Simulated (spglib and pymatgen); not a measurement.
Simulated powder pattern, Cu Kα, λ = 1.54184 Å (kinematic, ideal powder, no thermal factors, no anomalous dispersion; the 14 strongest lines at most, above 1 %, up to 2θ = 90°):

| 2θ (°) | I/Imax (%) |
|---|---|
| 32.41 | 83 |
| 32.48 | 13 |
| 32.72 | 23 |
| 33.88 | 32 |
| 34.42 | 100 |
| 38.25 | 27 |
| 38.85 | 24 |
| 40.31 | 26 |
| 43.13 | 19 |
| 43.16 | 38 |
| 55.97 | 16 |
| 59.45 | 13 |
| 62.22 | 20 |
| 62.66 | 12 |

Question: Pick the candidate that matches the pattern.
A. Yb(GeRh)2, I4/mmm (No. 139), a = b = 4.1670 Å, c = 10.3836 Å, α = β = γ = 90.00°
B. YbIn5Rh, P4/mmm (No. 123), a = b = 4.6871 Å, c = 7.5550 Å, α = β = γ = 90.00°
C. YbInRh, Pnma (No. 62), a = 7.2255 Å, b = 4.1922 Å, c = 8.5299 Å, α = β = γ = 90.00°
D. YbIn2Rh, Cmcm (No. 63), a = 4.1686 Å, b = 10.2092 Å, c = 8.3557 Å, α = β = γ = 90.00°

Answer: C, YbInRh, Pnma (No. 62), a = 7.2255 Å, b = 4.1922 Å, c = 8.5299 Å, α = β = γ = 90.00°

Other candidates: YbIn5Rh, DFT-relaxed, Materials Project mp-11100; YbIn2Rh, DFT-relaxed, Materials Project mp-12813; Yb(GeRh)2, DFT-relaxed, Materials Project mp-567427.

Coordinates from mp-11102 of the Materials Project (computed, not measured). Analysis: spglib and pymatgen, 0.01 Å.
